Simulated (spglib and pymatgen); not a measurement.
**TaCu3Se3S: a form to analyse**

This cell was written in a non-standard basis with a shifted origin.

```
TaCu3Se3S
1.0
    1.95347     5.29271    -0.52973
   -1.22543    -6.34886    -7.33788
   -3.41903     0.75228    -4.45575
Cu S Se Ta
3 1 3 1
Cartesian
 -0.70153   0.09407  -6.35694
 -1.05924   0.61307  -2.49112
 -3.40046  -2.12385  -8.36308
 -1.18658  -0.89685  -4.28451
 -3.68574  -3.73649 -10.21423
 -2.10026   2.09013  -6.76713
 -0.99149  -1.49928  -8.22400
 -2.37622   0.49523  -8.61984
```

### Question
Find the space group, the conventional cell and the occupied Wyckoff positions.

### Answer
Trigonal, point group 3m, Pearson symbol hR8; the primitive cell holds 8 atoms. Sites, in one of the equivalent choices of origin:

Space group R3m, hexagonal axes (No. 160); a = 7.972 Å, b = 7.972 Å, c = 9.917 Å, α = 90.00°, β = 90.00°, γ = 120.00°

```json
[
 {"atom": "Ta", "site": "3a", "symmetry": "3m", "x": "0.0000", "y": "0.0000", "z": "0.9995"},
 {"atom": "Cu", "site": "9b", "symmetry": ".m", "x": "0.3276", "y": "0.1638", "z": "0.1701"},
 {"atom": "Se", "site": "9b", "symmetry": ".m", "x": "0.0036", "y": "0.5018", "z": "0.2522"},
 {"atom": "S", "site": "3a", "symmetry": "3m", "x": "0.0000", "y": "0.0000", "z": "0.2337"}
]
```

The structure is the DFT-relaxed one (GGA, GGA+U or r2SCAN) of Materials Project entry mp-1217996. Analysis: spglib and pymatgen, 0.01 Å.
